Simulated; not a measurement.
Isomers of C3H6O, B3LYP-D3(BJ)/def2-TZVP minima from an xTB search, which can miss the lowest.
Isomer 1, SMILES CC(C)=O (charge 0, multiplicity 1):
```xyz
10

C     -1.26784    -0.15269     0.21511
C     -0.01247     0.63730    -0.08273
C      1.27379    -0.15368    -0.17562
O     -0.03584     1.83585    -0.23786
H     -1.43255    -0.90382    -0.56164
H     -1.15929    -0.69232     1.15936
H     -2.12493     0.51429     0.26864
H      1.46433    -0.67303     0.76715
H      1.19020    -0.92167    -0.94879
H      2.10459     0.50977    -0.40362
```
Isomer 2, SMILES CCC=O (charge 0, multiplicity 1, Z-matrix in Å and degrees):
```
C
H 1 1.0974
H 1 1.0974 2 104.64
C 1 1.5046 2 106.76 3 -112.94
O 4 1.2035 1 124.94 2 -124.30
H 4 1.1116 5 120.35 1 179.99
C 1 1.5208 2 111.78 3 121.16
H 7 1.0899 1 110.90 2 -178.92
H 7 1.0899 8 107.29 1 121.26
H 7 1.0903 8 108.46 9 116.98
```

Correlated levels freeze the cores. MP2 and its Hartree–Fock in cc-pVQZ are density fitted.

The values were computed with an electronic-structure code (Gaussian basis) for Hartree–Fock, density functionals and correlated methods. Values without a source in brackets are computed.

The energy of isomer 2 above isomer 1 is E(isomer 2) − E(isomer 1). Total energies (hartree):

```
level                isomer 2      isomer 1
---------------  ------------  ------------
HF/cc-pVTZ       -192.0236945  -192.0340775
MP2/cc-pVTZ      -192.7648923  -192.7746841
HF/cc-pVQZ       -192.0371634  -192.0477874
MP2/cc-pVQZ      -192.8279882  -192.8383141
CCSD(T)/cc-pVTZ  -192.8268189  -192.8364611
```

Question: Work out the energy of isomer 2 above isomer 1 at the basis-set limit: extrapolate the MP2 correlation part as X⁻³, take Hartree–Fock from the larger set, and add the CCSD(T) − MP2 difference of cc-pVTZ.

Answer: 
1. Differences (1 hartree = 627.509 kcal/mol): HF/cc-pVTZ 6.515; MP2/cc-pVTZ 6.144; HF/cc-pVQZ 6.667; MP2/cc-pVQZ 6.480; CCSD(T)/cc-pVTZ 6.051.
2. Correlation parts, MP2 less HF: -0.371 in cc-pVTZ (X = 3), -0.187 in cc-pVQZ (X = 4).
3. Limit (4³·(-0.187) − 3³·(-0.371))/(4³ − 3³) = -0.053; with HF/cc-pVQZ it gives 6.614.
4. CCSD(T) less MP2 in cc-pVTZ: -0.094.
Result: 6.52 kcal/mol, against 6.14 at MP2/cc-pVTZ. It is an estimate of this method's limit, not of the exact value.

The program is a first-principles code.
